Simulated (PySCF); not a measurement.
Mo(NH)(F)2(Cl)2 (Cl2F2HMoN), SMILES [NH]=[Mo]([F])([F])([Cl])[Cl], multiplicity 1.

Geometry: B3LYP-D3(BJ)/def2-SVP. The spin state was assumed, not searched. The def2 effective core potentials stand for the cores of Mo; spin–orbit coupling is left out.

Calculation: r2SCAN/def2-TZVP (PySCF).

Isolated molecule, no solvent.

```json
{
 "total_energy": "-1243.86874 hartree",
 "point_group": "C2v",
 "highest_occupied_level": "-8.26 eV",
 "lowest_empty_level": "-5.47 eV",
 "orbital_gap": "2.79 eV",
 "dipole_moment": "3.03 D",
 "quadrupole, principal values (traceless, Buckingham form, about the centre of nuclear charge)": "-9.47, -6.27, 15.75 D·Å",
 "mean_static_polarisability": "78.8 bohr³ (11.68 Å³)",
 "polarisability_principal_values": "59.0, 68.5, 108.9 bohr³"
}
```
